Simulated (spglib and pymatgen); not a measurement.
Space group Im-3m (No. 229); a = b = c = 8.890 Å, α = β = γ = 90.00°

```json
[
 {"atom": "Eu", "site": "12e", "symmetry": "4m.m", "x": "0.0000", "y": "0.0000", "z": "0.2833"},
 {"atom": "Si", "site": "8c", "symmetry": ".-3m", "x": "0.2500", "y": "0.2500", "z": "0.2500"},
 {"atom": "Ni", "site": "24h", "symmetry": "m.m2", "x": "0.0000", "y": "0.3292", "z": "0.3292"}
]
```

Question: Which lines does a powder of this crystal give with Cu Kα radiation (λ = 1.54184 Å)?

Answer: Simulated powder pattern, Cu Kα, λ = 1.54184 Å (kinematic, ideal powder, no thermal factors, no anomalous dispersion; the 30 strongest lines at most, above 1 %, up to 2θ = 90°):

```
2θ (°)  d (Å)  I/Imax (%)          hkl
------  -----  ----------  -----------
19.97   4.445         5.6        (200)
24.53   3.629          17        (211)
28.40   3.143          17        (220)
31.83   2.811          40        (310)
34.96   2.566          29        (222)
37.87   2.376          35        (321)
40.59   2.223          26        (400)
43.17   2.095         100  (330)+(411)
52.48   1.744         4.8  (510)+(431)
56.71   1.623          12        (521)
58.75   1.572         8.0        (440)
60.75   1.525          13  (433)+(530)
62.70   1.482          11  (600)+(442)
64.63   1.442          22  (532)+(611)
70.23   1.340          20        (622)
73.85   1.283         4.4        (444)
75.64   1.257         4.4  (710)+(550)
77.41   1.233         2.0        (640)
79.17   1.210          20  (633)+(552)
80.92   1.188         1.5        (642)
82.66   1.167          10        (730)
86.12   1.129         9.5  (651)+(732)
87.85   1.111         1.2        (800)
89.57   1.094         7.7  (741)+(554)
```

Structure: Materials Project mp-1191000, relaxed with DFT. (spglib and pymatgen; tolerance 0.01 Å.)
